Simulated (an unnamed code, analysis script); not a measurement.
## CsEuCl3: anisotropy, cost against accuracy

Wanted: the easy axis, the anisotropy energy and the orbital moments of CsEuCl3, with the cost of each level.

Calculated with the unnamed code; PBE with U = 4.2 eV on Eu f (ortho-atomic projectors), PAW set soft_1.

This account leaves out most program logs.

### 1. Set-up

Symmetry: P4mm, No. 99, tetragonal system. The conventional cell has a = 5.588 Å, b = 5.588 Å, c = 5.619 Å, α = 90.00°, β = 90.00°, γ = 90.00°. Nearest to Cs lie 12 Cl at 3.95 to 3.96 Å. Eu has 6 Cl at 2.60 to 3.02 Å nearest. Cl has 2 Eu at 2.60 to 3.02 Å and 4 Cs at 3.95 Å nearest. Nearest to Cl lie 2 Eu at 2.79 Å and 4 Cs at 3.96 Å. Farther neighbours and most contacts between anions are not listed.

### 2. Starting state

The work starts on two spin channels, which tell the size of the moments.

The input, input.yaml:

```yaml
crystal:
  lattice:
    - [5.588, 0.0, 0.0]
    - [0.0, 5.588, 0.0]
    - [0.0, 0.0, 5.619]
  atoms:
    - { symbol: Cs, position: [0.0, 0.0, 0.0] }
    - { symbol: Eu, position: [0.5, 0.5, 0.512], spin: 7.0 }
    - { symbol: Cl, position: [0.5, 0.5, 0.974] }
    - { symbol: Cl, position: [0.0, 0.5, 0.5] }
    - { symbol: Cl, position: [0.5, 0.0, 0.5] }
magnetization:
  spin_polarized: true
kpoints:
  mp_grid: { grid: [4, 4, 4] }
hamiltonian:
  xc: pbe
  hubbard:
    projectors: ortho-atomic
    sites: [{ species: Eu, l: f, u_eff: 4.2 }]
  pseudopotentials: { kind: paw, paw: { folder: soft_1 } }
scf:
  occupations: { method: fermi_dirac, width: 0.05 }
  max_iter: 120
  convergence: { dr2_threshold: 1.0e-08 }
output:
  write_density: true
  write_potential: true
  elf: true
  volumetric_format: npy
```

The run is started by

```sh
$ dft run input.yaml --threads 4 --pin off --max-ram 8192MiB --backend cpu --events-out ev --progress --plain --runs-dir out
```

Run time: 13 s. Hardware: 4 threads of Arm Neoverse V2, shared host; peak memory 0.62 GiB.

Spin moment in the atom's sphere by atom:

```tsv
atom	spin moment in the atom's sphere (μB)
Cs1	0.00
Eu2	6.77
Cl3	-0.01
Cl4	-0.01
Cl5	-0.01
```

Tables count atoms from 1; parts of the log count from 0.

The run ends ferromagnetic, with a net moment of 7 μB a cell. With one Eu atom carrying the moment, parallel order of its images is forced by the cell, not found.

Spin density in the ac plane at fractional y = 0.500, with atoms of Eu and Cl within 0.2 Å of it.

Values in e/Å³, 15 rows by 15 columns, each cell a mean:
```
 0  0  0  0  0  0  0  0  0  0  0  0  0  0  0
 0  0  0  0  0  0  0  0  0  0  0  0  0  0  0
 0  0  0  0  0  0  0  0  0  0  0  0  0  0  0
 0  0  0  0  0  0  0  0  0  0  0  0  0  0  0
 0  0  0  0  0  0  0  0  0  0  0  0  0  0  0
 0  0  0  0  0  0  1  3  2  0  0  0  0  0  0
 0  0  0  0  0  0  4 11  8  1  0  0  0  0  0
 0  0  0  0  0  0  4 12  8  2  0  0  0  0  0
 0  0  0  0  0  0  1  3  2  0  0  0  0  0  0
 0  0  0  0  0  0  0  0  0  0  0  0  0  0  0
 0  0  0  0  0  0  0  0  0  0  0  0  0  0  0
 0  0  0  0  0  0  0  0  0  0  0  0  0  0  0
 0  0  0  0  0  0  0  0  0  0  0  0  0  0  0
 0  0  0  0  0  0  0  0  0  0  0  0  0  0  0
 0  0  0  0  0  0  0  0  0  0  0  0  0  0  0
```
Columns run along a (5.6 Å), rows up along c (5.6 Å). Atoms in or near the plane, at fractional coordinates: Eu at (0.50, 0.51), Cl at (0.50, 0.97), Cl at (0.00, 0.50).

Valence density in the ac plane at fractional y = 0.500, with atoms of Eu and Cl within 0.2 Å of it. It is the smooth field of the valence electrons, not physical close to the nuclei.

Ten steps, logarithmic in the rise over the least value, from '0' (0 e/Å³) to '9' (14 e/Å³), each cell a mean:
```
000024545531000
000013555421000
000012344310000
110001222110001
321112344210123
543113677521235
454225899632355
454225899632355
553224677531245
432112344311134
211000122100012
000000111100000
000001333210000
000013455420000
000024545531000
```
Columns run along a (5.6 Å), rows up along c (5.6 Å). Atoms in or near the plane, at fractional coordinates: Eu at (0.50, 0.51), Cl at (0.50, 0.97), Cl at (0.00, 0.50).

ELF in the ac plane at fractional y = 0.500, with atoms of Eu and Cl within 0.2 Å of it. It is the smooth field of the valence electrons, not physical close to the nuclei.

Values, 15 rows by 15 columns, each cell a mean:
```
0.00 0.01 0.08 0.42 0.75 0.86 0.74 0.31 0.51 0.84 0.83 0.62 0.23 0.02 0.00
0.02 0.01 0.03 0.25 0.65 0.83 0.85 0.76 0.80 0.86 0.78 0.47 0.11 0.02 0.02
0.22 0.12 0.04 0.08 0.34 0.62 0.75 0.78 0.77 0.71 0.51 0.19 0.04 0.06 0.18
0.62 0.50 0.23 0.06 0.07 0.15 0.23 0.28 0.26 0.20 0.11 0.05 0.11 0.37 0.58
0.83 0.79 0.59 0.18 0.05 0.18 0.39 0.50 0.47 0.30 0.10 0.07 0.37 0.72 0.82
0.83 0.86 0.78 0.33 0.13 0.50 0.71 0.68 0.71 0.66 0.30 0.14 0.58 0.84 0.85
0.48 0.77 0.83 0.42 0.22 0.66 0.66 0.22 0.42 0.73 0.46 0.19 0.68 0.85 0.64
0.30 0.72 0.84 0.44 0.22 0.66 0.64 0.17 0.38 0.72 0.46 0.21 0.70 0.84 0.52
0.71 0.83 0.82 0.41 0.15 0.53 0.73 0.67 0.71 0.69 0.33 0.17 0.66 0.86 0.78
0.86 0.84 0.73 0.31 0.07 0.26 0.55 0.66 0.63 0.43 0.13 0.12 0.54 0.81 0.86
0.76 0.69 0.47 0.14 0.03 0.06 0.14 0.20 0.18 0.10 0.04 0.05 0.28 0.60 0.74
0.45 0.33 0.13 0.03 0.07 0.18 0.27 0.30 0.29 0.23 0.12 0.04 0.06 0.22 0.41
0.09 0.05 0.02 0.07 0.33 0.63 0.77 0.82 0.80 0.73 0.51 0.18 0.03 0.03 0.07
0.01 0.01 0.03 0.26 0.63 0.82 0.86 0.83 0.85 0.86 0.76 0.47 0.12 0.01 0.01
0.00 0.01 0.08 0.42 0.74 0.86 0.78 0.44 0.60 0.85 0.83 0.62 0.24 0.03 0.00
```
Columns run along a (5.6 Å), rows up along c (5.6 Å). Atoms in or near the plane, at fractional coordinates: Eu at (0.50, 0.51), Cl at (0.50, 0.97), Cl at (0.00, 0.50).

The folder named start holds the saved collinear state.

### 3. Moments along [001], mesh 3×3×3

Spin–orbit coupling ties the moments to the lattice. One self-consistent run is made for each direction, alike in all else, and the energies are subtracted.

The input, input.yaml:

```yaml
crystal:
  lattice:
    - [5.588, 0.0, 0.0]
    - [0.0, 5.588, 0.0]
    - [0.0, 0.0, 5.619]
  atoms:
    - { symbol: Cs, position: [0.0, 0.0, 0.0] }
    - { symbol: Eu, position: [0.5, 0.5, 0.512], spin: 6.77, spin_axis: [0.0, 0.0, 1.0] }
    - { symbol: Cl, position: [0.5, 0.5, 0.974] }
    - { symbol: Cl, position: [0.0, 0.5, 0.5] }
    - { symbol: Cl, position: [0.5, 0.0, 0.5] }
kpoints:
  mp_grid: { grid: [3, 3, 3] }
hamiltonian:
  xc: pbe
  hubbard:
    projectors: ortho-atomic
    sites: [{ species: Eu, l: f, u_eff: 4.2 }]
  pseudopotentials: { kind: paw_fr, paw: { folder: soft_1 } }
scf:
  occupations: { method: fermi_dirac, width: 0.05 }
  max_iter: 120
  convergence: { dr2_threshold: 1.0e-08 }
basis:
  ecutwfc: 420.0
magnetization:
  noncollinear: true
  spin_orbit: true
output:
  hubbard: { sites: [{ species: Eu, l: f }] }
  write_density: true
  write_potential: true
  elf: true
  volumetric_format: npy
```

The run is started by

```sh
$ dft run input.yaml --threads 1 --pin off --max-ram 2048MiB --backend cpu --events-out ev --progress --plain --runs-dir out
```

Run time: 69 s. Hardware: 1 thread; peak memory 0.82 GiB.

It ends ferromagnetic, with 6.73 μB on the largest site. The orbital moment of Eu no. 2 has a size of 0.013 μB.

Orbital moment of the d or f shell by atom:

```tsv
atom	x (μB)	y (μB)	z (μB)	size
Eu2	0.0000	0.0000	0.0129	0.0129
```

### 4. Moments along [100], mesh 3×3×3

input.yaml, the sections that differ from step 3:

```yaml
crystal:
  lattice:
    - [5.588, 0.0, 0.0]
    - [0.0, 5.588, 0.0]
    - [0.0, 0.0, 5.619]
  atoms:
    - { symbol: Cs, position: [0.0, 0.0, 0.0] }
    - { symbol: Eu, position: [0.5, 0.5, 0.512], spin: 6.77, spin_axis: [1.0, 0.0, 0.0] }
    - { symbol: Cl, position: [0.5, 0.5, 0.974] }
    - { symbol: Cl, position: [0.0, 0.5, 0.5] }
    - { symbol: Cl, position: [0.5, 0.0, 0.5] }
output:
  hubbard: { sites: [{ species: Eu, l: f }] }
# kpoints, hamiltonian, scf, basis, magnetization: as in step 3
```

The job ended after 2.1 min (1 thread; peak memory 0.92 GiB).

It ends ferromagnetic, with 6.73 μB on the largest site. The orbital moment of Eu no. 2 has a size of 0.013 μB.

### 5. Moments along [110], mesh 3×3×3

Edit input.yaml of step 4 so:

```diff
@@ -7,3 +7,3 @@
     - { symbol: Cs, position: [0.0, 0.0, 0.0] }
-    - { symbol: Eu, position: [0.5, 0.5, 0.512], spin: 6.77, spin_axis: [1.0, 0.0, 0.0] }
+    - { symbol: Eu, position: [0.5, 0.5, 0.512], spin: 6.77, spin_axis: [0.707107, 0.707107, 0.0] }
     - { symbol: Cl, position: [0.5, 0.5, 0.974] }
```

Run time: 2.1 min. Hardware: 1 thread; peak memory 0.92 GiB.

It ends ferromagnetic, with 6.73 μB on the largest site. The orbital moment of Eu no. 2 has a size of 0.013 μB.

### 6. Moments along [001], mesh 4×4×4

The anisotropy is a small difference of large sums over k, so the mesh is changed to 4×4×4.

Edit input.yaml of step 5 so:

```diff
@@ -7,3 +7,3 @@
     - { symbol: Cs, position: [0.0, 0.0, 0.0] }
-    - { symbol: Eu, position: [0.5, 0.5, 0.512], spin: 6.77, spin_axis: [0.707107, 0.707107, 0.0] }
+    - { symbol: Eu, position: [0.5, 0.5, 0.512], spin: 6.77, spin_axis: [0.0, 0.0, 1.0] }
     - { symbol: Cl, position: [0.5, 0.5, 0.974] }
@@ -12,3 +12,3 @@
 kpoints:
-  mp_grid: { grid: [3, 3, 3] }
+  mp_grid: { grid: [4, 4, 4] }
 hamiltonian:
```

Wall time 3.2 min (1 thread); peak memory 1 GiB.

It ends ferromagnetic, with 6.73 μB on the largest site. The orbital moment of Eu no. 2 has a size of 0.013 μB.

### 7. Force theorem on 4×4×4

The force theorem adds spin–orbit coupling to the states of one collinear run, with charge and longitudinal magnetisation frozen, and gives all directions at once.

The input, input.yaml:

```yaml
crystal:
  lattice:
    - [5.588, 0.0, 0.0]
    - [0.0, 5.588, 0.0]
    - [0.0, 0.0, 5.619]
  atoms:
    - { symbol: Cs, position: [0.0, 0.0, 0.0] }
    - { symbol: Eu, position: [0.5, 0.5, 0.512], spin: 6.77 }
    - { symbol: Cl, position: [0.5, 0.5, 0.974] }
    - { symbol: Cl, position: [0.0, 0.5, 0.5] }
    - { symbol: Cl, position: [0.5, 0.0, 0.5] }
magnetization:
  spin_polarized: true
kpoints:
  mp_grid: { grid: [4, 4, 4] }
hamiltonian:
  xc: pbe
  hubbard:
    projectors: ortho-atomic
    sites: [{ species: Eu, l: f, u_eff: 4.2 }]
  pseudopotentials: { kind: paw, paw: { folder: soft_1 } }
scf:
  occupations: { method: fermi_dirac, width: 0.05 }
  max_iter: 120
  convergence: { dr2_threshold: 1.0e-08 }
basis:
  ecutwfc: 420.0
output:
  eigenstates:
    nscf_kmesh: { grid: [4, 4, 4] }
    top_band: c80
    magnetocrystalline_anisotropy:
      directions:
        - [0.0, 0.0, 1.0]
        - [1.0, 0.0, 0.0]
        - [0.707107, 0.707107, 0.0]
        - [0.707107, 0.0, 0.707107]
checkpoint:
  read: start
```

Run time: 3.4 min. Hardware: 1 thread; peak memory 0.79 GiB.

magnetocrystalline_anisotropy.tsv:

```text
# direction_x	direction_y	direction_z	energy_mev	energy_tetrahedra_mev	beyond_first_order_mev	atom_0_mev	atom_1_mev	atom_2_mev	atom_3_mev	atom_4_mev	orbital_0_along_direction_mub	orbital_1_along_direction_mub	orbital_2_along_direction_mub	orbital_3_along_direction_mub	orbital_4_along_direction_mub
# format = dft-magnetocrystalline-anisotropy/3
# nscf_kmesh_grid = 4 4 4
# nscf_kmesh_shift = 0 0 0
# n_bands = 104
# occupation_method = fermi_dirac
# smearing_width_ev = 0.05
# xc_rung = gga
# a1_ang = 5.588 0 0
# a2_ang = 0 5.588 0
# a3_ang = 0 0 5.619
# atom = 0 Cs 0 0 0
# atom = 1 Eu 0.5 0.5 0.512
# atom = 2 Cl 0.5 0.5 0.974
# atom = 3 Cl 0 0.5 0.5
# atom = 4 Cl 0.5 0 0.5
# kernel_functional = own
# kernel_scale = 1.02744
# goldstone_residual = 0.0175249
# bands_end_over_fermi_ev = 24.3024
# easy_direction_run = 1
# easy_direction_tetrahedra = 1
0	0	1	0	0	0.0979081	0	0	0	0	0	9.23778e-05	0.00295785	0.000129003	-0.000804585	-0.000804585
1	0	0	-0.0476266	-0.0476266	0.097466	0.000931345	-0.0476264	-0.00859285	0.0094372	0.000184173	9.2669e-05	0.00261395	-0.000883567	0.000108924	-0.000804279
0.707107	0.707107	0	-0.0459492	-0.0459492	0.0971829	0.000939353	-0.0456681	-0.0085731	0.00486533	0.00486533	9.24589e-05	0.00262656	-0.000884361	-0.000344387	-0.000344387
0.707107	0	0.707107	-0.0219888	-0.0219888	0.0971276	0.000464804	-0.021629	-0.00424502	0.00477347	0.000110577	9.22613e-05	0.00279992	-0.000373727	-0.000344626	-0.000805271
```

The spin–orbit runs not shown (4) differ from those above in the direction alone.

### 8. Levels side by side

Directions (Cartesian, up to a sign that does not matter): [001] = (0, 0, 1); [100] = (1, 0, 0); [110] = (0.707, 0.707, 0); 45 degrees from [001] = (0.707, 0, 0.707).

Energies by direction:

```tsv
method	basis	mesh	smearing (eV)	E [001] (meV/cell)	E [100] (meV/cell)	E [110] (meV/cell)	E 45 degrees from [001] (meV/cell)	cost of the runs that converged (core minutes)
self-consistent	PAW set soft_1	3x3x3	0.05	0	-0.0505	-0.0483	-0.0228	8.066
self-consistent	PAW set soft_1	4x4x4	0.05	0	-0.0505	-0.0483	-0.0228	21.44
force theorem	PAW set soft_1	4x4x4	0.05	0	-0.0476	-0.0459	-0.022	3.361
```

Atoms are numbered from 1 in the order of the input (the log counts from 0); those that repeat these sizes, with either sign, are left out. Spin and orbital moments of the d and f shells:

```tsv
method	basis	mesh	direction	atom	shell spin along it (μB)	orbital moment along it (μB)
self-consistent	PAW set soft_1	3x3x3	[001]	Eu no. 2	6.905	0.0129
self-consistent	PAW set soft_1	3x3x3	[100]	Eu no. 2	6.905	0.0126
self-consistent	PAW set soft_1	3x3x3	[110]	Eu no. 2	6.905	0.0127
self-consistent	PAW set soft_1	3x3x3	45 degrees from [001]	Eu no. 2	6.905	0.0128
self-consistent	PAW set soft_1	4x4x4	[001]	Eu no. 2	6.905	0.0127
self-consistent	PAW set soft_1	4x4x4	[100]	Eu no. 2	6.905	0.0125
self-consistent	PAW set soft_1	4x4x4	[110]	Eu no. 2	6.905	0.0125
self-consistent	PAW set soft_1	4x4x4	45 degrees from [001]	Eu no. 2	6.905	0.0126
```

### 9. What came out

```json
{"easy direction among those tried, spin–orbit part": "[100] and [110] (alike)", "hardest less easiest direction, mesh 4x4x4": "0.0505 meV a cell of 5 atoms", "orbital moment of Eu no. 2 along its axis, moments [100]": "0.0125 μB"}
```

The easy direction among those tried is [100] and [110], by 0.0505 meV a cell against the hardest one tried, on the mesh 4x4x4. All levels agree on the spin–orbit part's easy direction. E([100]) − E([001]) runs from -0.0505 to -0.0476 meV over the levels, while their cost spans 3.4 to 21 core minutes. On the mesh 4x4x4 the force theorem gives 0.0476 meV for E([001]) − E([100]) where self-consistent runs give 0.0505, at 0.16 times their cost. The program marks its force-theorem result as in doubt. On Eu no. 2 the orbital moment's part along the typed axis, for moments [100], is parallel to the spin, 0.18 % of it. Under a U each direction can settle in its own orbital filling, and a small difference of fillings would enter these energies unseen. Magnetic dipole terms are not in these energies. Point dipoles of the size of the site spins, for a spherical sample, add under 0.002 meV. All of this holds for the ferromagnetic order, the only one run; whether the real compound orders so, or at all, is not tested, and the easy axis hangs on it.

[Logs and program files are shortened in this print: banners, set-up blocks, solver, clock and traceback lines can be left out without a mark of their own.]

[Logs are printed without paths, hosts, clocks, repeated set-up lines and the standing remarks that a program may print on its own settings, such as how far it seeks lower states.]

[Hosts, paths, dates, database ids (printed as entryN), source tags and the programs' standing remarks are cut or masked in the printed files.]
